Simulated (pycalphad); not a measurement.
All values are pycalphad results on the COST 507 light-alloy database (1999) (1 atm), not direct measurements. The data set is of 1999 and partly superseded. Phase fractions are per mole of atoms.

Alloy Al-40.8Zn (at.%). At 527 °C the liquid holds 45 and the FCC_A1 solid 17.1 at.% Zn; the final invariant liquid holds 88.4 at.%.

**Question.** Use the Scheil equation x_L = x₀ f_L^(k−1) with a constant partition coefficient to estimate the liquid left at the invariant point, and compare with a stepwise Scheil-Gulliver run on the full database.

**Answer.** k = 0.38, so f_L = (88.4/40.8)^(1/(k − 1)) ≈ 0.29. The stepwise run (steps of 2 K), in which k changes along the path, leaves 0.21 at 381 °C.

FCC_A1 is fcc.
